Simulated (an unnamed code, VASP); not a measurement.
# BiN in two plane-wave programs, part 2 of 2

One calculation is typed for both programs; each brings its own data sets. How far apart do they land? The cell is generated by rule, not measured, and may not be a known phase. The cell is taken from a series of runs on this material, whose earlier steps may have relaxed, scaled, displaced or heated it; both programs get it as it stands.

VASP 6.6.1 and the unnamed code.

So far: The structure; VASP: relaxation of cell and atoms, PBEsol, pair 1; the unnamed code: relaxation of cell and atoms, PBEsol, pair 1; Comparison.

## (5) VASP: relaxation of cell and atoms, PBEsol, pair 2

Level of this step: PBEsol; plane waves and PAW (Bi_d, N); invented cell (VASP).

The relaxed volume is the usual yardstick between codes: in a stiff, nearly cubic crystal its relative difference is about their pressure difference at one cell divided by the bulk modulus. Its start cell is another than that of the pair before, and may be another structure of the material.

Contents of INCAR:

```
SYSTEM = BiN
PREC = Accurate
ENCUT = 600
EDIFF = 1E-07
NELM = 120
ISMEAR = 0
SIGMA = 0.02
LREAL = .FALSE.
ALGO = Normal
GGA = PS
NBANDS = 26
LORBIT = 11
LWAVE = .FALSE.
LCHARG = .FALSE.
ISIF = 3
IBRION = 2
NSW = 80
EDIFFG = -0.005
LASPH = .TRUE.
GGA_COMPAT = .FALSE.
NELMIN = 4
EFERMI = MIDGAP
KPAR = 2
```

Contents of POSCAR:

```
BiN
1.0
    2.5175870000     -2.7043280000      0.0000000000
    2.5175870000      2.7043280000      0.0000000000
    0.0000000000      0.0000000000      5.0336150000
Bi N
2 2
Direct
    0.2319302614      0.7680697386      0.2500000000
    0.7680697386      0.2319302614      0.7500000000
    0.1820328377      0.8179671623      0.7500000000
    0.8179671623      0.1820328377      0.2500000000
```

Contents of KPOINTS:

```
Automatic mesh
0
Gamma
8 8 6
0 0 0
```

The projector-augmented-wave data sets are Bi_d and N (PBE family, release 64).

Run with:

```console
mpirun -np 2 vasp_std
```

Numbers of over 12 decimals in the logs are rounded to 6 here.

Log:

```text
[banner, memory and clock lines left out]
running    2 mpi-ranks, on    1 nodes
[...]
[... a notice as in an earlier step ...]

 LDA part: xc-table for (Slater+PW92), standard interpolation
 POSCAR, INCAR and KPOINTS ok, starting setup
[...]
entering main loop
       N       E                     dE             d eps       ncg     rms          rms(c)
DAV:   1     0.455065204577E+03    0.45507E+03   -0.23045E+04  4368   0.215E+03
DAV:   2     0.281961621035E+02   -0.42687E+03   -0.41754E+03  4596   0.532E+02
DAV:   3    -0.244996245148E+02   -0.52696E+02   -0.51224E+02  5326   0.185E+02
DAV:   4    -0.270909048488E+02   -0.25913E+01   -0.25639E+01  5026   0.407E+01
[...]
DAV:  13    -0.232994905611E+02    0.42204E-05   -0.72073E-06  5070   0.200E-02    0.113E-02
DAV:  14    -0.232994885714E+02    0.19897E-05   -0.63150E-06  5978   0.164E-02    0.319E-03
DAV:  15    -0.232994886687E+02   -0.97291E-07   -0.44628E-07  3808   0.437E-03
   1 F= -.23299489E+02 E0= -.23299489E+02  d E =-.232995E+02
[... from here on, the cycles between the ionic steps are left out ...]
   2 F= -.23299597E+02 E0= -.23299597E+02  d E =-.108670E-03
   3 F= -.23299601E+02 E0= -.23299601E+02  d E =-.112055E-03
   4 F= -.23299684E+02 E0= -.23299684E+02  d E =-.832730E-04
   5 F= -.23299721E+02 E0= -.23299721E+02  d E =-.119883E-03
   6 F= -.23299773E+02 E0= -.23299773E+02  d E =-.519763E-04
   7 F= -.23299868E+02 E0= -.23299868E+02  d E =-.147330E-03
   8 F= -.23299769E+02 E0= -.23299769E+02  d E =-.485818E-04
   9 F= -.23299879E+02 E0= -.23299879E+02  d E =-.158175E-03
  10 F= -.23299889E+02 E0= -.23299889E+02  d E =-.105925E-04
  11 F= -.23299895E+02 E0= -.23299895E+02  d E =-.161239E-04
[...]
reached required accuracy - stopping structural energy minimisation
```

OUTCAR, selected parts (step 5):

```text
  Total       -0.0093815      0.0086242      0.0155432      0.0000000     -0.0000000      0.0000000
  in kB       -0.2199132      0.2021607      0.3643515      0.0000000     -0.0000000      0.0000000
  external PRESSURE =       0.1155330 kB  Pullay stress =       0.0000000 kB

 POSITION                                       TOTAL-FORCE (eV/Angst)
 -----------------------------------------------------------------------------------
      2.51886      1.44010      1.25887         0.000000      0.004176      0.000000
      2.51886     -1.44010      3.77662         0.000000     -0.004176     -0.000000
      2.51886      1.70299      3.77662         0.000000     -0.003414     -0.000000
      2.51886     -1.70299      1.25887         0.000000      0.003414      0.000000
 -----------------------------------------------------------------------------------
    total drift:                                0.000000      0.000000      0.000000

  FREE ENERGIE OF THE ION-ELECTRON SYSTEM (eV)
  ---------------------------------------------------
  free  energy   TOTEN  =       -23.2998949062 eV

  energy  without entropy=      -23.2998949062  energy(sigma->0) =      -23.29989491

[... 1 part as in an earlier step ...]

[... 3 further parts left out ...]
[key lines of the parts left out:]
E-fermi :   8.6050
```

## (6) the unnamed code: relaxation of cell and atoms, PBEsol, pair 2

The same cell, functional, mesh and smearing now go to the unnamed code, which takes its cutoff from its data sets.

The cell is taken from a series of runs on this material, whose earlier steps may have relaxed, scaled, displaced or heated it; both programs get it as it stands.

Contents of input.yaml:

```yaml
crystal:
  lattice:
    - [2.5175872277, -2.704328228, 0.0]
    - [2.5175872277, 2.704328228, 0.0]
    - [0.0, 0.0, 5.0336152949]
  atoms:
    - { symbol: Bi, position: [0.2319302631, 0.7680697369, 0.25] }
    - { symbol: Bi, position: [0.7680697369, 0.2319302631, 0.75] }
    - { symbol: "N", position: [0.1820328434, 0.8179671566, 0.75] }
    - { symbol: "N", position: [0.8179671566, 0.1820328434, 0.25] }
kpoints:
  mp_grid: { grid: [8, 8, 6] }
hamiltonian:
  xc: pbesol
scf:
  occupations: { method: gaussian, width: 0.02 }
output:
  forces: true
  stress: true
  eigenvalues: true
relax:
  adjacent_minimum: "off"
  f_tol: 0.001
  max_steps: 60
  cell: { stress_tol: 0.01 }
```

Run with:

```console
dft run input.yaml --threads 4 --pin off --max-ram 7168MiB --backend cpu --events-out ev --progress --plain --runs-dir out
```

Log:

```text
[...]
Crystal: 4 atoms, lattice volume = 68.542 Å³
Basis set: ecut = 420 eV, 1313 PW (Γ), exchange–correlation on 50×50×72 points (8 copies of the dense FFT grid, shifted against one another)
Bands: 24, of which v1, the nominal top of the filled ones, is band 20 counted from 1 (19 counted from 0)
Symmetry: 8 space group operations
[...]
k-points: 84 of 384
[...]
--- Relaxed structure (6 steps of the walk, 6 accepted, 2 SCFs on fresh bases) ---
[...]
cell:  # Å, volume = 68.4718 Å³
    - [2.517570, -2.700105, 0.0]
    - [2.517570, 2.700105, 0.0]
    - [0.0, 0.0, 5.036391]
  atoms:
    - { symbol: Bi, position: [0.231812, 0.768188, 0.25] }
    - { symbol: Bi, position: [0.768188, 0.231812, 0.750000] }
    - { symbol: N, position: [0.183336, 0.816664, 0.750000] }
    - { symbol: N, position: [0.816664, 0.183336, 0.25] }
[key lines of the parts left out:]
SCF converged after 9 iterations
Free energy (F): -25238.420443 eV
Fermi energy:    12.706390 eV
P = ⅓ Tr σ = 0.0008 GPa (0.008 kbar)
```

Elapsed: 19 s, on 4 threads of Arm Neoverse V1, shared host; peak memory 0.45 GiB.

## (7) Comparison

Both answers:

```
                                         quantity  unnamed  VASP  difference
                                      volume (Å³)   68.47  68.35     +0.18 %
edge a after relaxation, in the typed setting (Å)   3.692  3.688     +0.09 %
edge c after relaxation, in the typed setting (Å)   5.036  5.035     +0.02 %
```

## (8) the unnamed code: zone-centre phonons, PBEsol

Second derivatives magnify differences that forces hide, and they need a tight electronic threshold. This pair takes another cell of the material, with 2 atoms against 4 for the pair before.

The cell is taken from a series of runs on this material, whose earlier steps may have relaxed, scaled, displaced or heated it; both programs get it as it stands.

Contents of input.yaml:

```yaml
crystal:
  lattice:
    - [0.0, 2.5408677257, 2.5408677257]
    - [2.5408677257, 0.0, 2.5408677257]
    - [2.5408677257, 2.5408677257, 0.0]
  atoms:
    - { symbol: Bi, position: [0.0, 0.0, 0.0] }
    - { symbol: "N", position: [0.5, 0.5, 0.5] }
kpoints:
  mp_grid: { grid: [12, 12, 12] }
hamiltonian:
  xc: pbesol
scf:
  occupations: { method: gaussian, width: 0.02 }
output:
  eigenvalues: true
phonons:
  method: dfpt
```

Log:

```text
[...]
Crystal: 2 atoms, lattice volume = 32.808 Å³
Basis set: ecut = 420 eV, 645 PW (Γ), exchange–correlation on 50×50×50 points (8 copies of the dense FFT grid, shifted against one another)
Bands: 14, of which v1, the nominal top of the filled ones, is band 10 counted from 1 (9 counted from 0)
Symmetry: 48 space group operations
k-points: 163 of 1728 (irreducible under 8 space group operations, time reversal used)
[...]
k mesh reduced under 8 symmetry operations, with k and −k counted as one. Each operation leaves every solved perturbation unchanged. A smaller set is not used because it would not reduce the number of displacements times k-points to solve
  ASR residual: 3.132e-5 → 0.000e0 eV/Å²; symmetrization residual: 2.500e-7 eV/Å²
  ASR residual per site (eV/Å²): 3.13e-5 7.40e-6
  Γ frequencies (cm⁻¹): -204.12 -204.12 -204.12 0.00 0.00 0.00
  non-analytic LO–TO correction: not included (Born effective charges unavailable; polar crystals: no LO–TO splitting at Γ)
[key lines of the parts left out:]
SCF converged after 8 iterations
Free energy (F): -12619.152119 eV
Fermi energy:    13.481808 eV
```

It took 6.1 s on 4 threads of Arm Neoverse V1, shared host; peak memory 0.54 GiB.

## (9) VASP: zone-centre phonons, PBEsol

The same cell, functional, mesh and smearing now go to VASP, with its own data sets.

Contents of INCAR:

```
SYSTEM = BiN
PREC = Accurate
ENCUT = 600
EDIFF = 1E-08
NELM = 120
ISMEAR = 0
SIGMA = 0.02
LREAL = .FALSE.
ALGO = Normal
GGA = PS
NBANDS = 16
LORBIT = 11
LWAVE = .FALSE.
LCHARG = .FALSE.
ISIF = 2
IBRION = 8
LASPH = .TRUE.
GGA_COMPAT = .FALSE.
EFERMI = MIDGAP
KPAR = 2
```

Contents of POSCAR:

```
BiN
1.0
    0.0000000000      2.5408677257      2.5408677257
    2.5408677257      0.0000000000      2.5408677257
    2.5408677257      2.5408677257      0.0000000000
Bi N
1 1
Direct
    0.0000000000      0.0000000000      0.0000000000
    0.5000000000      0.5000000000      0.5000000000
```

Contents of KPOINTS:

```
Automatic mesh
0
Gamma
12 12 12
0 0 0
```

Run with:

```console
mpirun -np 2 vasp_std
```

Log:

```text
[banner, memory and clock lines left out]
running    2 mpi-ranks, on    1 nodes
[...]
[... a notice as in an earlier step ...]

 LDA part: xc-table for (Slater+PW92), standard interpolation
 POSCAR, INCAR and KPOINTS ok, starting setup
[...]
entering main loop
       N       E                     dE             d eps       ncg     rms          rms(c)
DAV:   1     0.167144526173E+03    0.16714E+03   -0.11697E+04  2312   0.174E+03
DAV:   2    -0.124374321661E+01   -0.16839E+03   -0.16367E+03  2536   0.418E+02
DAV:   3    -0.131613377660E+02   -0.11918E+02   -0.11834E+02  2888   0.106E+02
DAV:   4    -0.134014441852E+02   -0.24011E+00   -0.24003E+00  2976   0.164E+01
[...]
DAV:  14    -0.115951822315E+02    0.54694E-07   -0.70377E-08  2928   0.205E-03    0.155E-03
DAV:  15    -0.115951821439E+02    0.87559E-07   -0.45852E-09  1840   0.543E-04    0.364E-04
DAV:  16    -0.115951821346E+02    0.93141E-08   -0.11060E-09  1584   0.470E-04
   1 F= -.11595182E+02 E0= -.11595182E+02  d E =-.358379E-13
[...]
RMM:  12    -0.321674304562E+00    0.24312E-06    0.14795E-07  9744   0.117E-04    0.365E-06
RMM:  13    -0.321674383813E+00   -0.79251E-07    0.67196E-08 11050   0.768E-05    0.135E-06
RMM:  14    -0.321674374132E+00    0.96811E-08    0.40072E-08  9692   0.558E-05    0.124E-06
 first order change of Fermi-energy  -0.42908E-03
 force on displaced ion       1 direction 1 :   1.953   0.000   0.000
 Linear response progress:
  Degree of freedom:   2/  2
       N       E                     dE             d eps       ncg     rms          rms(c)
RMM:   1    -0.230930161793E+00   -0.23093E+00    0.84237E-02  9985   0.242E+00
RMM:   2    -0.224845843782E+00    0.60843E-02   -0.57214E-03  9107   0.610E-01    0.916E-02
RMM:   3    -0.225647561202E+00   -0.80172E-03   -0.81995E-04  9741   0.177E-01    0.518E-02
RMM:   4    -0.226413489720E+00   -0.76593E-03   -0.17236E-04  9608   0.905E-02    0.158E-02
[...]
RMM:  12    -0.226421030741E+00    0.45503E-07   -0.44038E-08 10414   0.435E-05    0.126E-06
RMM:  13    -0.226421042504E+00   -0.11763E-07   -0.26282E-08  9514   0.262E-05    0.415E-07
RMM:  14    -0.226421044142E+00   -0.16378E-08   -0.22908E-08  6316   0.196E-05    0.126E-07
 first order change of Fermi-energy   0.13354E-02
 force on displaced ion       2 direction 1 :   1.970   0.000   0.000
 Linear response finished
```

Hardware: 2 MPI ranks of AMD EPYC 9R45 (Zen 5), shared host.

From OUTCAR (step 9):

```text
  Total        0.0029681      0.0029681      0.0029681      0.0000000     -0.0000000      0.0000000
  in kB        0.1449465      0.1449465      0.1449465      0.0000000     -0.0000000      0.0000000
  external PRESSURE =       0.1449465 kB  Pullay stress =       0.0000000 kB

 POSITION                                       TOTAL-FORCE (eV/Angst)
 -----------------------------------------------------------------------------------
      0.00000      0.00000      0.00000         0.000000     -0.000000      0.000000
      2.54087      2.54087      2.54087        -0.000000      0.000000     -0.000000
 -----------------------------------------------------------------------------------
    total drift:                               -0.000000      0.000000      0.000000

[... 2 further parts left out ...]
```

## (10) Comparison

Both answers:

```
                                                   quantity  unnamed   VASP  difference
optical mode 1 to 3 (imaginary, printed as negative) (cm⁻¹)  -204.1  -202.0        -2.1
```

Modes are paired by rising frequency, not by their patterns, so a pair may set unlike modes beside each other; they are those without the splitting of longitudinal modes.

## (11) Outcome

```json
{
 "difference in edge c after relaxation, in the typed setting (relaxation of cell and atoms, PBEsol, pair 1)": "0.72 %",
 "difference in volume (relaxation of cell and atoms, PBEsol, pair 2)": "0.18 %",
 "r.m.s. difference of the optical zone-centre modes, each program's sorted by frequency (zone-centre phonons, PBEsol)": "2.1 cm⁻¹"
}
```

What this shows: The difference in edge c after relaxation, in the typed setting is 0.72 % (relaxation of cell and atoms, PBEsol, pair 1), within the 1.2 % picked in this series as the mark of a large difference, as far as the stopping tolerances let one tell. 2 further pairs of this series are not shown here. How closely two codes agree says nothing of how well the functional describes the real material.

[Lines on the potential files, build, host, timing and source positions are cut from VASP's logs without a mark.]

[Logs are printed without paths, hosts, clocks, repeated set-up lines and the standing remarks that a program may print on its own settings, such as how far it seeks lower states.]

[Hosts, paths, dates, database ids (printed as entryN), source tags and the programs' standing remarks are cut or masked in the printed files.]

[VASP runs that did not converge can be left out without a line of their own.]
